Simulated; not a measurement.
MgSe (rock salt), cell Mg32Se32, with the crystal as the starting point [in the run: it stayed crystalline; mean temperature 291 K (target 300 K)]; MD at a mean temperature of 291 K and a mean pressure of -0.1 GPa, 4.8 ps sampled (in preparation the cell's shape was held), k-points: Γ only, no spin polarisation or spin-orbit coupling.

Prepared at the same level. On the run's last frame a denser k-mesh moved the forces by 0.029 eV/Å rms, the static pressure by -0.34 GPa and the free energy by -30 meV/atom, which is about how far such values are converged. Warnings of the run: datasets by core, stress scf threshold loose, symmetry auto disabled.

Question: What coordination of Mg (bonds up to Mg-Se 3.78 Å); first peak of g(Se-Se); coordination of Se (bonds up to Mg-Se 3.78 Å); Mg-Se-Mg angle; Kohn-Sham gap at the supercell's Γ point, along the run does PBE, large-core Se give?

Answer: 
| Property | Result |
|---|---|
| coordination of Mg (bonds up to Mg-Se 3.78 Å) | 6.00 (6-fold 100 %) |
| first peak of g(Se-Se) | 3.93 Å, height 8.3 |
| coordination of Se (bonds up to Mg-Se 3.78 Å) | 6.00 (6-fold 100 %) |
| Mg-Se-Mg angle | mean 107°, spread 34°, most frequent near 88° |
| Kohn-Sham gap at the supercell's Γ point, along the run | mean 1.68 eV, spread 0.02, from 1.58 to 1.74 eV |
